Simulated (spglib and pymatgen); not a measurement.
Space group Fm-3m (No. 225); a = b = c = 7.873 Å, α = β = γ = 90.00°

| atom | site | symmetry | x | y | z |
|---|---|---|---|---|---|
| Mg | 4a | m-3m | 0.0000 | 0.0000 | 0.0000 |
| Pt | 24d | m.mm | 0.0000 | 0.2500 | 0.2500 |
| Pt | 4b | m-3m | 0.5000 | 0.5000 | 0.5000 |

Q: List the spots of the zero-order Laue zone for the beam along [001].

A: one of each Friedel pair, out to 0.76 1/Å (kinematic intensities, thin crystal, no double diffraction; above 0.5 % of the strongest):

```
hkl     g (1/Å)  d (Å)  I (%)
------  -------  -----  -----
200       0.254  3.937    1.7
020       0.254  3.937    1.7
220       0.359  2.784    1.5
2 -2 0    0.359  2.784    1.5
400       0.508  1.968    100
040       0.508  1.968    100
420       0.568  1.760    0.9
4 -2 0    0.568  1.760    0.9
240       0.568  1.760    0.9
2 -4 0    0.568  1.760    0.9
440       0.719  1.392     54
4 -4 0    0.719  1.392     54
600       0.762  1.312    0.5
060       0.762  1.312    0.5
```

Coordinates from mp-1206346 of the Materials Project (computed, not measured). (spglib and pymatgen; tolerance 0.01 Å.)
